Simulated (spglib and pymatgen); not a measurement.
Film: EuVO4, I4₁/amd, origin choice 1 (No. 141), a = b = 7.2949 Å, c = 6.4019 Å, α = β = γ = 90.00°.

Substrate: SrTiO3, Pm-3m (No. 221), a = b = c = 3.9127 Å, α = β = γ = 90.00°; face (111).

Task: How well do low-index faces of EuVO4 match SrTiO3 (111)? Give a small common cell within about 3 % in length and 1 % in angle.

Result: This is not unique; one that fits is lattice matching after Zur and McGill, cells up to 250 Å², about 3 % in length and 1 % in angle, strain as put on the film; geometry alone, chemistry at the interface ignored.

| film face | film meshes | substrate meshes | area (Å²) | side 1 (Å) | side 2 (Å) | angle (°) | strain 1 (%) | strain 2 (%) |
|---|---|---|---|---|---|---|---|---|
| (001) | none | – | – | – | – | – | – | – |
| (100) | 4 | 7 | 185.6 | 14.64 | 14.64 | 60.0 | +0.3 | -0.7 |
| (110) | none | – | – | – | – | – | – | – |
| (101) | 6 | 8 | 212.1 | 9.58 | 22.13 | 90.0 | -1.3 | +1.1 |

SrTiO3: The structure is the DFT-relaxed one (GGA, GGA+U or r2SCAN) of Materials Project entry mp-5229.

The structure is the DFT-relaxed one (GGA, GGA+U or r2SCAN) of Materials Project entry mp-22796. (spglib and pymatgen; tolerance 0.01 Å.)
